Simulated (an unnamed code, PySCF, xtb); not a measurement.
Isomers of C4H6: 1 is C=CC=C, 2 is C1C=CC1; one conformer of each (the lowest of an xTB search), B3LYP-D3(BJ)/def2-TZVP minima.
Isomer 1 (charge 0, multiplicity 1, Z-matrix in Å and degrees):
```
C
C 1 1.3340
H 2 1.0815 1 121.71
H 2 1.0839 3 116.96 1 -180.00
H 1 1.0866 2 119.46 3 0.00
C 1 1.4517 5 116.31 2 -180.00
C 6 1.3340 1 124.23 5 0.00
H 7 1.0815 6 121.71 1 -180.00
H 7 1.0839 8 116.97 6 -180.00
H 6 1.0866 7 119.46 8 0.00
```
Isomer 2 (charge 0, multiplicity 1):
```xyz
10

C      1.14159     0.01862    -0.00359
C      0.37910    -1.06956     0.12608
C     -0.92805    -0.30797     0.03757
C     -0.03171     0.97125    -0.11488
H      2.21181     0.17939    -0.02394
H      0.59919    -2.12206     0.25037
H     -1.55151    -0.32585     0.93403
H     -1.55365    -0.53438    -0.82847
H     -0.13446     1.49102    -1.06984
H     -0.13232     1.69955     0.69267
```

No zero-point or thermal terms.

Rows in STO-3G carry no dispersion term and start afresh at each structure.

Programs: unnamed code; PySCF for STO-3G rows, the dispersion terms; xtb for the GFN methods. Values without a source in brackets are computed.

Task: One of these levels gives 14.10 kcal/mol for the electronic energy of isomer 2 less that of isomer 1. Which one is it?
(A) GFN2-xTB
(B) HF/STO-3G
(C) CAM-B3LYP-D4/def2-TZVPP
(D) HF/cc-pVDZ

Result: D, HF/cc-pVDZ. The others give -3.08 (GFN2-xTB), -13.33 (HF/STO-3G), 12.36 (CAM-B3LYP-D4/def2-TZVPP)
